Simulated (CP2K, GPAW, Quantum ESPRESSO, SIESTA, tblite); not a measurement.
# P2_1/m (COD entry) LaCN2Cl, displaced supercell (120 atoms) in GPAW

Wanted: GPAW inputs and outputs for P2_1/m (COD entry) LaCN2Cl, displaced supercell (120 atoms), checked against a plane-wave reference.

Method: the method is named at each step, in GPAW 26.7.0.

### Step 1. Starting point

The cell holds 120 atoms: 24 La, 24 C, 48 N and 24 Cl. Cell: a = 10.874 Å, b = 12.333 Å, c = 15.100 Å, α = 90.0°, β = 101.0°, γ = 90.0°. It derives from LaCN2Cl (P2_1/m (measured, COD)), repeated 2×3×2. P2_1/m (COD entry) LaCN2Cl (cell 5.33, 4.03, 7.545, 90, 100.8, 90), 2 x 3 x 2 conventional cells, biaxial (x, y) strain +2 %; every coordinate displaced by a Gaussian of 0.03 Å. Then every atom was moved at random, 0.02 Å r.m.s. a Cartesian component.

The yardstick, on the same geometry:

* method: Kohn-Sham DFT, PBE, SSSP efficiency 1.3.0 pseudopotentials, plane waves (Quantum ESPRESSO 7.5); sssp-pbe-1.3.0-efficiency, cutoffs 60/480 Ry, Γ point
* r.m.s. force component: 2.121 eV/Å
* longest force: 15.54 eV/Å
* pressure: -2.493 GPa
* gap (highest filled to lowest empty level): 2.885 eV
* time: 18 min on 4 MPI ranks of Arm Neoverse V2, shared host
* CPU time: 74 min

### Step 2. PBE, LCAO dzp, h 0.18 Å

Method: Kohn-Sham DFT, PBE, PAW, atomic orbitals (dzp).

run.py

```python
import numpy as np
from ase.io import read
from gpaw import GPAW, FermiDirac
from ase.parallel import parprint as print

atoms = read("structure.xyz")
atoms.calc = GPAW(
    mode="lcao",
    basis="dzp",
    h=0.18,
    xc="PBE",
    kpts={"size": (1, 1, 1), "gamma": True},
    occupations=FermiDirac(0.05),
    maxiter=200,
    symmetry={"point_group": False},
    txt="gpaw.txt",
)
energy = atoms.get_potential_energy(force_consistent=True)
forces = atoms.get_forces()
print(f"energy {energy:.6f} eV")
print("forces (eV/A)")
for i, (a, f) in enumerate(zip(atoms, forces)):
    print(f"{i:4d} {a.symbol:2s} {f[0]:10.5f} {f[1]:10.5f} {f[2]:10.5f}")
print(f"Fermi level {atoms.calc.get_fermi_level():.4f} eV")
for k in range(len(atoms.calc.get_ibz_k_points())):
    for s in range(atoms.calc.get_number_of_spins()):
        e = atoms.calc.get_eigenvalues(kpt=k, spin=s)
        n = np.searchsorted(e, atoms.calc.get_fermi_level())
        print(f"k {k} spin {s} levels about the Fermi level:", np.round(e[max(n - 6, 0):n], 4).tolist(), "|", np.round(e[n:n + 6], 4).tolist())
```

structure.xyz

```xyz
120
Lattice="10.87402 0.00000 0.00000 0.00000 12.33333 0.00000 -2.87075 0.00000 14.82419" Properties=species:S:1:pos:R:3 pbc="T T T"
La 4.06660 1.05327 1.96569
La -0.10537 3.02882 5.48777
C 2.65776 1.00307 4.76094
C 1.37566 3.13020 2.66954
N 2.56396 3.04929 2.51967
N 1.40329 1.07584 4.94194
N 0.10849 3.12699 2.82178
N 3.86240 1.06375 4.54465
Cl 2.69990 3.10319 7.07914
Cl 1.34491 0.97705 0.37787
La 2.71044 1.04587 9.34265
La -1.51881 3.12909 12.94211
C 1.15378 1.07645 12.18193
C -0.06395 3.10640 10.05466
N 1.20294 3.08370 9.94481
N 0.00395 1.06326 12.36619
N -1.31378 3.07495 10.29762
N 2.45701 1.01775 12.03606
Cl 1.23676 3.12169 14.51896
Cl -0.08748 0.98075 7.70828
La 4.08082 5.14645 1.92314
La -0.10843 7.15580 5.51252
C 2.64587 5.14423 4.75886
C 1.36888 7.11411 2.64167
N 2.54112 7.20353 2.57022
N 1.38818 5.10810 4.89421
N 0.11601 7.20895 2.83913
N 3.88211 5.09848 4.65850
Cl 2.66140 7.18515 7.05557
Cl 1.37797 5.10144 0.34526
La 2.69404 5.07936 9.37067
La -1.53989 7.21191 12.91676
C 1.22576 5.15200 12.10899
C -0.07633 7.18219 10.03998
N 1.13909 7.16369 9.87469
N -0.04857 5.12179 12.35492
N -1.33723 7.17430 10.21431
N 2.42121 5.13474 11.95423
Cl 1.26110 7.21216 14.54372
Cl -0.15055 5.11537 7.76387
La 4.06625 9.25468 1.97592
La -0.08005 11.34395 5.44404
C 2.59311 9.17637 4.79548
C 1.35335 11.34617 2.73195
N 2.66280 11.33359 2.51463
N 1.49351 9.21546 4.88427
N 0.12049 11.31879 2.84461
N 3.89329 9.26504 4.51486
Cl 2.73924 11.29758 7.10790
Cl 1.37276 9.24531 0.28121
La 2.66817 9.24876 9.40936
La -1.59198 11.28105 12.85331
C 1.13267 9.25308 12.10958
C -0.03201 11.27612 10.10980
N 1.17280 11.29943 9.95163
N 0.01452 9.26948 12.38798
[... 60 atom lines left out ...]
N 4.12249 11.23998 10.28517
N 7.87599 9.27664 12.00226
Cl 6.69632 11.26785 14.48561
Cl 5.33929 9.20720 7.73645
```

Run with:

```bash
OMP_NUM_THREADS=1 mpirun -np 2 gpaw python run.py > output.txt
```

Output:

```text
energy -873.977777 eV
forces (eV/A)
   0 La    0.37257   -0.37361   -0.23432
   1 La    0.01376    0.98899   -0.49469
   2 C    -4.54400    0.77545    0.70270
   3 C    -3.53699   -0.33166    0.23664
   4 N     3.33615    0.29904   -0.42752
   5 N     1.70724   -0.80383   -0.31365
   6 N     0.28998   -0.10749    0.07190
   7 N     2.56369   -0.15756    0.03290
   8 Cl    0.10602   -0.13781    0.16325
   9 Cl   -0.22763    0.14576   -0.32753
  10 La   -0.45116   -0.54413    0.76343
  11 La    0.20907   -0.21488   -0.59534
  12 C     8.17353   -0.46101   -0.79742
  13 C     0.99787   -0.37304    0.48414
  14 N    -1.83898    0.08504   -0.26860
  15 N    -6.64539    0.10959    0.86673
  16 N     0.85745    0.12574   -0.48443
  17 N    -1.57964    0.36763   -0.37783
  18 Cl   -0.00004   -0.05789    0.03815
  19 Cl   -0.07939    0.02722    0.11856
  20 La    0.11458   -0.05692    0.54991
  21 La   -0.07503   -0.63354   -0.82035
  22 C    -3.57241   -0.45898    0.74058
  23 C    -5.33833    0.77582    0.81188
[...]
112 C    -4.35915   -0.55213    0.34669
 113 C    -6.80037    0.13894    0.22353
 114 N     5.38284   -0.01175   -0.64806
 115 N     2.73414    0.00254   -0.07972
 116 N     1.48620    0.11565    0.14235
 117 N     1.55907    0.00919   -0.19615
 118 Cl    0.07207    0.12047    0.21904
 119 Cl   -0.00666    0.11151    0.02065
Fermi level 7.2333 eV
k 0 spin 0 levels about the Fermi level: [5.6642, 5.7115, 5.742, 5.7823, 5.8408, 5.8984] | [8.7444, 8.764, 8.7898, 8.7986, 8.8203, 8.8337]
```

gpaw.txt:

```text
Input parameters:
  mode=LCAO(),
  basis={'default': 'dzp'},
  h=0.18,
  kpts=MonkhorstPack(size=(1, 1, 1), gamma=True),
  maxiter=200,
  occupations=Occupations(name='fermi-dirac', width=0.05, fixmagmom=False),
  symmetry=Symmetry(point_group=False),
  xc=XC(name='PBE')
Unit cell  # Å
| periodic |         x |         y |         z |   lengths |     angles |
|----------|-----------|-----------|-----------|-----------|------------|
|      yes | 10.874020 |  0.000000 |  0.000000 | 10.874020 |  90.000000 |
|      yes |  0.000000 | 12.333330 |  0.000000 | 12.333330 | 100.959844 |
|      yes | -2.870750 |  0.000000 | 14.824190 | 15.099597 |  90.000000 |
Number of symmetries: 1
Symmetry operations  # r_c * U_cc + t_c -> r_c
|   | kind |            matrix            |
|---|------|------------------------------|
| 0 |  E   |  1, 0, 0,  0, 1, 0,  0, 0, 1 |
BZ-sampling:
  Number of BZ points: 1
  Number of IBZ points: 1
  Monkhorst-Pack size: [1, 1, 1]
[... lines left out ...]
        l=2, rc=6.2656 Bohr: d-type Gaussian polarization
      Number of RI-basis functions 0
Reference energy: -5943819.437779  # eV
eigensolver:
density mixing:
  MSR1-Mixer
occupation numbers:
  Fermi-Dirac:
    width: 0.0500  # eV
FastPoissonSolver using
    Stencil: 8*3+1=25 point O(h^6) finite-difference Laplacian
xc functional:
  name: PBE with 2 nearest neighbor stencil
interpolation: tri-quintic # 5. degree polynomial
convergence criteria:
- Maximum [total energy] change in last 3 cyles: 0.0005 eV / valence electron
- Maximum integral of absolute [dens]ity change: 0.0001 electrons / valence electron
- Maximum integral of absolute [eigenst]ate change: 4e-08 eV^2 / valence electron
maximum number of iterations: 200
SCF iterations
|iter     |      energy | eigst |  dens |
|---------|-------------|-------|-------|
|iter:   1| -945.614109 |      c|       |
|iter:   2| -927.180080 |      c| -0.94 |
|iter:   3| -873.928490 |      c| -1.00 |
|iter:   4| -873.890404 |      c| -1.57 |
|iter:   5| -874.552180 |      c| -1.87 |
|iter:   6| -874.012713 |      c| -2.04 |
|iter:   7| -873.980957 |      c| -2.48 |
|iter:   8| -873.980485c|      c| -2.85 |
|iter:   9| -873.977768c|      c| -3.13 |
|iter:  10| -873.977785c|      c| -3.64 |
|iter:  11| -873.977775c|      c| -3.93 |
|iter:  12| -873.977777c|      c| -4.24c|
Converged in 12 steps
Energy contributions relative to reference atoms: (reference = -5943819.437779)
Energy contributions:
  Kinetic:         844.687490
  Coulomb:        -875.764674
  Zero:             14.984093
  External:          0.000000
  Xc:             -857.884686
  Entropy:          -0.000000
  Spinorbit:         0.000000
  ----------------------------
  Free energy:    -873.977777
  Extrapolated:   -873.977777
dipole moment: (-5.162310, -0.401770, 12.366581)  # |e|*Ang
Fermi level: 7.233
Eigenvalues  # (at kpt = [0.000, 0.000, 0.000])
| band index |      eig [eV] | occ [0-2] |
|------------|---------------|-----------|
|          0 |       -25.790 |     2.000 |
|        ... |               |           |
|        376 |         5.639 |     2.000 |
|        377 |         5.647 |     2.000 |
[...]
|        391 |         8.851 |     0.000 |
|        ... |               |           |
|        464 |         9.165 |     0.000 |
Gap: 2.846 eV
Transition (v -> c):
  (s=0, k=0, n=383, [0.00, 0.00, 0.00]) -> (s=0, k=0, n=384, [0.00, 0.00, 0.00])
No difference between direct/indirect transitions
```

Banners, paths, timers and routine set-up lines are dropped from the logs unmarked, and long logs keep their key lines alone; longer cuts are marked.

Against the reference:

```
r.m.s. force component                           : 2.339 eV/Å
r.m.s. difference of force components            : 558.8 meV/Å
longest difference of force vectors              : 2437 meV/Å
force difference over r.m.s. force               : 26.34 %
slope of forces against the reference's          : 1.073
correlation of force components                  : 0.9733
gap (highest filled to lowest empty level) : 2.846 eV
gap difference                                   : -0.0388 eV
```

This run lies far from the reference in forces at the same functional.

Length of the force difference by element (eV/Å):

```csv
element,atoms,mean,most
C,24,0.60,1.5
Cl,24,0.035,0.057
La,24,0.095,0.13
N,48,1.4,2.4
```

Levels nearest the highest filled one (eV from it): -0.23, -0.19, -0.16, -0.12, -0.06, 0.00, 2.85, 2.87, 2.89, 2.90, 2.92, 2.94.

The surroundings of N27, picked at random, nearest first, numbered as they follow in the input and with coordinates relative to it.

```csv
atom,x,y,z,distance (Å),bonds,Fx,Fy,Fz (eV/Å)
N27,0.00,0.00,0.00,0.00,4,-0.57,-0.34,-0.24
C24,1.25,-0.09,-0.20,1.27,2,-5.34,0.78,0.81
N25,2.43,-0.01,-0.27,2.44,3,5.91,-0.29,-0.79
La101,-1.47,2.02,-0.92,2.66,10,-0.14,-0.63,0.47
La22,-0.22,-0.05,2.67,2.68,9,-0.08,-0.63,-0.82
La81,-1.51,-2.07,-0.97,2.75,9,0.22,0.35,1.30
N85,-3.04,-0.07,-0.34,3.06,3,2.41,0.28,-0.50
N88,-1.64,-2.07,1.71,3.15,4,-3.42,0.26,1.05
N108,-1.67,2.03,1.74,3.15,4,2.27,0.24,-0.46
N46,1.38,2.01,2.05,3.18,3,-15.21,0.35,1.83
N26,1.27,-2.10,2.06,3.20,3,1.68,0.31,-0.09
```

Atoms are counted from 1 here, from 0 in the log.

Forces lie 26 % from the reference's.

### Step 3. PBE, LCAO dzp, h 0.18 Å, other mixer settings

Method: Kohn-Sham DFT, PBE, PAW, atomic orbitals (dzp).

run.py: that of step 2 with these lines changed.

```diff
@@ -2,3 +2,3 @@
 from ase.io import read
-from gpaw import GPAW, FermiDirac
+from gpaw import GPAW, FermiDirac, Mixer
 from ase.parallel import parprint as print
@@ -13,2 +13,3 @@
     occupations=FermiDirac(0.05),
+    mixer=Mixer(0.1, 5, 50),
     maxiter=200,
```

structure.xyz is that of step 2.

Output:

```text
energy -873.977769 eV
forces (eV/A)
   0 La    0.37526   -0.37510   -0.23151
   1 La    0.01204    0.98793   -0.48950
   2 C    -4.54247    0.77493    0.70273
   3 C    -3.53639   -0.33241    0.23577
   4 N     3.33577    0.29908   -0.42725
   5 N     1.71043   -0.80461   -0.31355
[...]
117 N     1.55825    0.00925   -0.19512
 118 Cl    0.07511    0.12061    0.22015
 119 Cl   -0.00595    0.11210    0.01613
Fermi level 7.1833 eV
k 0 spin 0 levels about the Fermi level: [5.664, 5.7113, 5.7419, 5.7821, 5.8407, 5.8981] | [8.7445, 8.764, 8.7901, 8.7987, 8.8207, 8.8336]
```

gpaw.txt:

```text
Input parameters:
  mode=LCAO(),
  basis={'default': 'dzp'},
  h=0.18,
  kpts=MonkhorstPack(size=(1, 1, 1), gamma=True),
  maxiter=200,
[... lines left out ...]
  occupations=Occupations(name='fermi-dirac', width=0.05, fixmagmom=False),
[... lines left out ...]
  Fermi-Dirac:
[... lines left out ...]
convergence criteria:
- Maximum [total energy] change in last 3 cyles: 0.0005 eV / valence electron
[... lines left out ...]
Converged in 16 steps
[... lines left out ...]
  Free energy:    -873.977769
[... lines left out ...]
Fermi level: 7.183
[... lines left out ...]
|        ... |               |           |
|        376 |         5.639 |     2.000 |
|        377 |         5.647 |     2.000 |
[...]
|        391 |         8.851 |     0.000 |
|        ... |               |           |
|        464 |         9.165 |     0.000 |
Gap: 2.846 eV
Transition (v -> c):
  (s=0, k=0, n=383, [0.00, 0.00, 0.00]) -> (s=0, k=0, n=384, [0.00, 0.00, 0.00])
No difference between direct/indirect transitions
```

Compared with the plane-wave run:

- r.m.s. force component: 2.339 eV/Å
- r.m.s. difference of force components: 558.3 meV/Å
- longest difference of force vectors: 2436 meV/Å
- force difference over r.m.s. force: 26.32 %
- slope of forces against the reference's: 1.073
- correlation of force components: 0.9734
- gap (highest filled to lowest empty level): 2.846 eV
- gap difference: -0.0384 eV
- energy less the same-level run's: 0.0001 meV/atom
- r.m.s. force difference from the same-level run: 1.866 meV/Å

This run lies far from the reference in forces at the same functional.

Against the first run (26 %), the force difference from the reference is 26 %: another solver or mixer reaches the same state.

### Step 4. The ladder

Differences are against the plane-wave reference, forces as r.m.s. over components; share is that over the reference's r.m.s. force, slope the least-squares factor from reference forces to these. Total energies of different programs have different zeros and aren't compared.

```csv
run,"Δ force, r.m.s. (meV/Å)",share (%),slope,Δ gap (eV),cores,CPU time,memory (GiB)
reference,-,-,-,-,4,74 min,14
"GPAW PBE, LCAO dzp, h 0.18 Å",559,26.3,1.073,-0.0388,2,-,-
"GPAW PBE, LCAO dzp, h 0.18 Å, other mixer settings",558,26.3,1.073,-0.0384,2,-,-
```

CPU time is summed over cores on a shared host, where runs went side by side, so it is rough. Memory under MPI is the largest rank's times the ranks.

Within one program, basis, potentials and functional, energies share a zero. Each run against its twin at the usual cutoff or grid and solver:

```csv
run,twin,Δ energy (meV/atom),"Δ force, r.m.s. (meV/Å)"
"GPAW PBE, LCAO dzp, h 0.18 Å, other mixer settings","LCAO dzp, h 0.18 Å",1.0e-4,1.87
```

Further runs of this program without a result: GPAW revPBE, LCAO dzp, h 0.18 Å (ended with an error or stopped unconverged); GPAW PBE, LCAO szp(dzp), h 0.18 Å (stopped at the start).

### Step 5. Summary of results

```json
{
  "nearest in forces": "a tie at 26 % of 2 runs: GPAW PBE, LCAO dzp, h 0.18 Å; GPAW PBE, LCAO dzp, h 0.18 Å, other mixer settings"
}
```

In words: The PBE runs in local orbitals differ by 26 % in each run; basis, grid and potentials can all enter. Of the electronic-structure runs, GPAW PBE, LCAO dzp, h 0.18 Å, other mixer settings is among the nearest, at 26 %. At the same functional, the gap of these runs lies 0.04 eV below the reference's 2.88 eV. These are spacings on the run's k-points, which needn't hold the band edges. The reference's stress is far from hydrostatic: its diagonal is -5.8, -1.9, 0.2 GPa, compression counted positive. The published positions, changed by the recipe (random displacements or longer bonds to H), lie far from the minimum at this level of theory. The reference's pressure of -2.5 GPa belongs to a cell and atoms that aren't relaxed at this level. The electronic-structure runs sample only Γ, in a cell whose shortest periodic width is 11 Å. Spin–orbit coupling is left out, which matters for the levels of the heavy elements.

[Also dropped from logs without a mark: logging warnings of Python, and SIESTA's first energy breakdown and zero terms.]

[Logs are printed without paths, hosts, clocks, repeated set-up lines and the standing remarks that a program may print on its own settings, such as how far it seeks lower states.]

[Hosts, paths, dates, database ids (printed as entryN), source tags and the programs' standing remarks are cut or masked in the printed files.]
